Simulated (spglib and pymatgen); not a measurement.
Simulated powder pattern, Fe Kα, λ = 1.93735 Å (kinematic, ideal powder, no thermal factors, no anomalous dispersion; the 14 strongest lines at most, above 1 %, up to 2θ = 90°):

```json
[
 {"2θ (°)": "23.82", "I/Imax (%)": "6.0"},
 {"2θ (°)": "30.25", "I/Imax (%)": "27"},
 {"2θ (°)": "41.38", "I/Imax (%)": "100"},
 {"2θ (°)": "45.16", "I/Imax (%)": "84"},
 {"2θ (°)": "48.31", "I/Imax (%)": "12"},
 {"2θ (°)": "51.69", "I/Imax (%)": "13"},
 {"2θ (°)": "62.91", "I/Imax (%)": "36"},
 {"2θ (°)": "68.27", "I/Imax (%)": "6.2"},
 {"2θ (°)": "68.63", "I/Imax (%)": "38"},
 {"2θ (°)": "72.78", "I/Imax (%)": "7.3"},
 {"2θ (°)": "74.09", "I/Imax (%)": "3.0"},
 {"2θ (°)": "80.76", "I/Imax (%)": "34"},
 {"2θ (°)": "83.38", "I/Imax (%)": "32"},
 {"2θ (°)": "85.68", "I/Imax (%)": "5.4"}
]
```

Problem. Pick the candidate that matches the pattern.
A) Ba(ZnGe)2, I4/mmm (No. 139), a = b = 4.5474 Å, c = 10.5055 Å, α = β = γ = 90.00°
B) Zn(CuO2)2, I4₁/amd, origin choice 1 (No. 141), a = b = 5.4206 Å, c = 10.3680 Å, α = β = γ = 90.00°
C) EuZnGe, P6₃/mmc (No. 194), a = b = 4.2801 Å, c = 8.6623 Å, α = β = 90.00°, γ = 120.00°
D) ZnGeO3, R-3, hexagonal axes (No. 148), a = b = 5.0454 Å, c = 14.0826 Å, α = β = 90.00°, γ = 120.00°

Solution. D, ZnGeO3, R-3, hexagonal axes (No. 148), a = b = 5.0454 Å, c = 14.0826 Å, α = β = 90.00°, γ = 120.00°

Other candidates: Zn(CuO2)2, DFT-relaxed, Materials Project mp-1047156; Ba(ZnGe)2, DFT-relaxed, Materials Project mp-1206924; EuZnGe, DFT-relaxed, Materials Project mp-9873.

Coordinates from mp-8285 of the Materials Project (computed, not measured). By spglib and pymatgen, symprec 0.01 Å.
